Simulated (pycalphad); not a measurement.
Source of the numbers: pycalphad with the COST 507 light-alloy database (1999); pressure 1 atm. The data set is of 1999 and partly superseded. Kinetics are ignored, which matters at the lower temperatures.

Molar enthalpy of Al-8.844Zn (wt.%) in equilibrium (SER reference):

```tsv
T (K)	H (kJ/mol)	phases
1100	34.39	liquid
1050	32.80	liquid
1000	31.22	liquid
950	29.63	liquid
925	28.84	liquid
900	17.82	fcc + liquid
875	16.71	fcc
850	15.91	fcc
800	14.34	fcc
750	12.82	fcc
700	11.34	fcc
650	9.89	fcc
600	8.47	fcc
550	7.08	fcc
500	5.71	fcc
450	4.38	fcc
400	2.90	fcc + hcp (Zn)
350	1.46	fcc + hcp (Zn)
```

Cooling from 925 K to 875 K, across the freezing range, releases 12.1 kJ/mol, or 426 J/g. The slope is 32 J/(mol K) in the liquid and 32 J/(mol K) just below the solidus, where it includes any heat of precipitation. Liquidus 919 K, solidus 899 K. Changes were sought between steps of 25 K, so a narrower field can be missed.
